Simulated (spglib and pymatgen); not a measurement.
# LaSeCl in Pnma

```cif
data_Cl4La4Se4
_chemical_formula_sum 'La4 Se4 Cl4'
_space_group_name_H-M_alt 'Pnma'
_space_group_IT_number 62
_space_group_name_Hall '-P 2ac 2n'
_cell_length_a 7.64305
_cell_length_b 4.36310
_cell_length_c 9.14307
_cell_angle_alpha 90.000
_cell_angle_beta 90.000
_cell_angle_gamma 90.000
loop_
_atom_site_label
_atom_site_type_symbol
_atom_site_symmetry_multiplicity
_atom_site_Wyckoff_symbol
_atom_site_fract_x
_atom_site_fract_y
_atom_site_fract_z
_atom_site_occupancy
La1 La 4 c 0.24129 0.75000 0.13140 1
Se1 Se 4 c 0.45905 0.25000 0.32830 1
Cl1 Cl 4 c 0.13493 0.75000 0.44025 1
```

Question: Decompose the zone-centre vibrations into irreducible representations and say which are IR or Raman active.

Answer: Point group mmm, 12 atoms in the primitive cell, 36 modes. Γ = 6Ag + 3B1g + 6B2g + 3B3g + 3Au + 6B1u + 3B2u + 6B3u. Acoustic: B1u + B2u + B3u. IR active: 5B1u + 2B2u + 5B3u. Raman active: 6Ag + 3B1g + 6B2g + 3B3g. Silent: 3Au. (Labels as in phonopy's character tables, standard setting.)

The structure is the DFT-relaxed one (GGA, GGA+U or r2SCAN) of Materials Project entry mp-1102246. By spglib and pymatgen, symprec 0.01 Å.
